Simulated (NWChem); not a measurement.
Molecule: C$_{3}$H$_{3}$F$_{3}$; SMILES [C@H]1([C@H]([C@@H]1F)F)F

```xyz
9

F      0.2178    -1.1942     1.4089
C     -0.4282    -0.2122     0.7526
C     -0.4282    -0.2122    -0.7526
F      0.2178    -1.1942    -1.4089
C      0.3938     0.7777     0.0000
F      0.0500     2.0828     0.0000
H     -1.3392     0.1350     1.2539
H     -1.3392     0.1350    -1.2539
H      1.4741     0.5888     0.0000
```
Atoms are numbered in this order, from 1.

Computed with NWChem. Pople sets run with spherical d functions. Coordinates come from a PBE0/def2-SVP optimisation. B3LYP is NWChem's, with the RPA form of VWN correlation. GIAO values for the isolated, static molecule; σ is the absolute isotropic shielding, δ = σ(reference) − σ with the isolated reference molecule computed at the same levels (13C: tetramethylsilane, 19F: trichlorofluoromethane, 1H: tetramethylsilane).

```tsv
level	δ F1 (ppm)	δ C2 (ppm)	δ C5 (ppm)	δ F6 (ppm)	δ H7 (ppm)	δ H9 (ppm)
BHandHLYP/pcSseg-1	-237.1	71.4	71.7	-224.6	4.29	4.66
B3LYP/6-311G**	-264.2	75.2	75.4	-252.4	4.24	4.52
B3LYP/6-31G*	[?]	[?]	[?]	[?]	4.31	4.53
```

Task: Fill in the missing entries.

Result: 
- B3LYP/6-31G*, δ F1 (ppm): -241.5
- B3LYP/6-31G*, δ C2 (ppm): 69.9
- B3LYP/6-31G*, δ C5 (ppm): 69.4
- B3LYP/6-31G*, δ F6 (ppm): -231.8
